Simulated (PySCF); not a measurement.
Gas-phase reaction: PH + 2 HPO₃ = 3 HPO₂

Computed with PySCF and rigid-rotor harmonic-oscillator thermochemistry at 1 bar. † marks an energy on the PBE0/def2-TZVP geometry and frequencies; other levels use their own. MP2 and CCSD(T) freeze the core. 6-31G* has spherical d functions here. Open shells (unrestricted): PH (multiplicity 3); the rest are closed-shell singlets. B3LYP is the form with VWN-RPA correlation. HPO₃, HPO₂: computed as isolated molecules; such fragments, hydroxides, amides, oligomers or adducts are transient or little studied in the gas. MP2 isn't extrapolated to the basis-set limit; its ΔH°(298 K) is -208.9 kJ in def2-SVP and -191.4 kJ in def2-TZVPP. CCSD(T) isn't extrapolated to the basis-set limit; its ΔH°(298 K) is -225.6 kJ in def2-SVP and -202.1 kJ in def2-TZVPP. The harmonic model lacks anharmonicity and excited electronic states, which grow with temperature; levels with a mode under 35 cm⁻¹ are left out. Internal rotation in HPO₃, HPO₂ is treated as a harmonic vibration of one conformer, which makes the entropy rough.

```csv
level,"ΔE electronic, kJ","ΔH°(298 K), kJ","ΔS°(298 K), J/K","ΔG°(600 K), kJ"
B3LYP/6-31G*,-240,-236,29,-253
CCSD(T)/def2-SVP†,-229,-226,30,-243
HF/def2-TZVP†,-91,-88,30,-106
MP2/def2-TZVPP†,-195,-191,30,-209
PBE/def2-TZVP†,-217,-214,30,-232
PBE0/def2-TZVP,-188,-185,30,-202
ωB97M-V/def2-TZVP†,-244,-241,30,-259
```
ΔH° is lowest at ωB97M-V/def2-TZVP† and highest at HF/def2-TZVP†. No reference value is set beside these.
